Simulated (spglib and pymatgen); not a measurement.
Space group Pnma (No. 62); a = 7.633 Å, b = 4.534 Å, c = 8.461 Å, α = β = γ = 90.00°

| atom | site | symmetry | x | y | z |
|---|---|---|---|---|---|
| Eu | 4c | .m. | 0.0179 | 0.7500 | 0.3173 |
| Mg | 4c | .m. | 0.3560 | 0.2500 | 0.4360 |
| Ge | 4c | .m. | 0.2244 | 0.2500 | 0.1111 |

**Question.** List the spots of the zero-order Laue zone for the beam along [112].

**Answer.** one of each Friedel pair, out to 0.91 1/Å (kinematic intensities, thin crystal, no double diffraction; above 0.5 % of the strongest):

```tsv
hkl	g (1/Å)	d (Å)	I (%)
1 1 -1	0.282	3.541	29
2 0 -1	0.287	3.479	18
3 -1 -1	0.466	2.146	29
3 1 -2	0.509	1.965	15
2 -2 0	0.513	1.949	28
2 2 -2	0.565	1.770	100
4 0 -2	0.575	1.740	73
1 -3 1	0.685	1.460	8.9
4 -2 -1	0.695	1.439	5.8
1 3 -2	0.715	1.399	92
5 -1 -2	0.730	1.369	98
4 2 -3	0.771	1.297	8.4
5 1 -3	0.777	1.287	33
3 3 -3	0.847	1.180	0.8
6 0 -3	0.862	1.160	10.0
0 4 -2	0.913	1.095	9.4
```

The structure is the DFT-relaxed one (GGA, GGA+U or r2SCAN) of Materials Project entry mp-867152. By spglib and pymatgen, symprec 0.01 Å.
